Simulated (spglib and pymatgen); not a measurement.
**Mn$_{2}$Sb in P4/nmm**

Space group P4/nmm, origin choice 1 (No. 129); a = b = 4.0378 Å, c = 6.7911 Å, α = β = γ = 90.00°

```tsv
atom	site	symmetry	x	y	z
Mn	2a	-4m2	0.0000	0.0000	0.0000
Mn	2c	4mm	0.5000	0.0000	0.3037
Sb	2c	4mm	0.0000	0.5000	0.2877
```

The cell is strained by -3 % along [010]; perpendicular directions and fractional coordinates are kept.

**Question.** What space group results, and how do the sites split?

**Answer.** Orthorhombic, point group mmm (order 8, from 16), Pearson symbol oP6. (No energy is implied.) Sites in one of the equivalent settings:

Space group Pmmn, origin choice 1 (No. 59); a = 3.917 Å, b = 4.038 Å, c = 6.791 Å, α = β = γ = 90.00°

| atom | site | symmetry | x | y | z |
|---|---|---|---|---|---|
| Mn | 2a | mm2 | 0.0000 | 0.0000 | 0.0000 |
| Mn | 2b | mm2 | 0.5000 | 0.0000 | 0.3037 |
| Sb | 2b | mm2 | 0.0000 | 0.5000 | 0.2877 |

Structure: Materials Project mp-20664, relaxed with DFT. (spglib and pymatgen; tolerance 0.01 Å.)
